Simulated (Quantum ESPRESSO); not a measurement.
## Electric field gradients in Ca2AsI

```xyz
4
Lattice="2.1982 1.2692 7.4508 -2.1982 1.2692 7.4508 0.0000 -2.5383 7.4508" Properties=species:S:1:pos:R:3 pbc="T T T"
Ca     0.0000     0.0000     5.1697
Ca     0.0000     0.0000    17.1828
As     0.0000     0.0000    11.1763
I      0.0000     0.0000     0.0000
```
The geometry is a computed Materials Project entry, not a measured one. It is Ca2AsI in R-3m; whether this form has been observed was not checked. Stability against distortions was not tested.

Computed: field gradients by the PAW reconstruction of the field gradient on a scalar-relativistic PBE ground state (a modified build of Quantum ESPRESSO, JTH datasets), 20 Ha, k-mesh 6×6×6 through Γ.

```tsv
site	site symmetry	Vzz (10²¹ V/m²)	η_Q	∣C_Q∣ (MHz)
Ca (atoms 1, 2)	3m	1.67	0.00	1.65 (⁴³Ca)
As (atom 3)	-3m	2.33	0.00	17.7 (⁷⁵As)
I (atom 4)	-3m	3.30	0.00	55.6 (¹²⁷I)
```

Quadrupole moments taken as inputs (sizes, barn, from the tables of PySCF and pymatgen): ⁴³Ca 0.0408, ⁷⁵As 0.314, ¹²⁷I 0.696.

Convention: |Vzz| is the largest principal value, η_Q = (Vxx − Vyy)/Vzz, |C_Q| = |eQVzz/h|. Cores are frozen. Against all-electron runs on small test molecules, this scheme's |Vzz| missed by −8 % on As. Ca, I had no test against all-electron runs. Spin–orbit coupling is left out, a limit on I.
